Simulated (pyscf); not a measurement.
One four-centre exchange on the singlet surface with elements of a group swapped. ωB97M-D3(BJ)/def2-TZVP, kJ/mol, from the separated reactants. Single points on ωB97X-D3(BJ)/def2-SVP structures (PySCF, gas phase).

| step | barrier | reaction energy | imaginary mode (i cm⁻¹) |
|---|---|---|---|
| `[OH][Si]([Cl])([Cl])[Cl]` + `[H][H]` → `[Cl][SiH]([Cl])[Cl]` + `[OH2]` | 230.7 | +89.1 | 1431 |
| `[OH][Sn]([Cl])([Cl])[Cl]` + `[H][H]` → `[Cl][SnH]([Cl])[Cl]` + `[OH2]` | 134.3 | -5.4 | 1465 |
| `[OH][Ge]([F])([F])[F]` + `[H][H]` → `[F][GeH]([F])[F]` + `[OH2]` | ? | ? | 1503 |
| `[OH][Ge]([Cl])([Cl])[Cl]` + `[H][H]` -> `[Cl][GeH]([Cl])[Cl]` + `[OH2]` | 193.3 | +15.0 | 1527 |

Question: Fill in the missing entries.

Answer: 
- `[OH][Ge]([F])([F])[F]` + `[H][H]` → `[F][GeH]([F])[F]` + `[OH2]`, barrier: 173.1
- `[OH][Ge]([F])([F])[F]` + `[H][H]` → `[F][GeH]([F])[F]` + `[OH2]`, reaction energy: +12.3

Row 1: On the product side the descent ends in a complex (not fully relaxed), 17.3 kJ/mol under the separated species and 159.9 kJ/mol under the saddle at ωB97X-D3(BJ)/def2-TZVP. Row 2: On the product side the descent ends in a bound adduct (not fully relaxed), 43.5 kJ/mol under the separated species and 177.3 kJ/mol under the saddle at ωB97X-D3(BJ)/def2-TZVP. Row 3: On the product side the descent ends in a bound adduct (not fully relaxed), 38.6 kJ/mol under the separated species and 197.4 kJ/mol under the saddle at ωB97X-D3(BJ)/def2-TZVP. Row 4: On the product side the descent ends in a complex (not fully relaxed), 24.0 kJ/mol under the separated species and 200.4 kJ/mol under the saddle at ωB97X-D3(BJ)/def2-TZVP. Each row is the saddle that its search found. Elements up to Kr have no core potential and no relativistic terms here. Elements past Kr carry the def2 core potentials, without spin-orbit coupling.
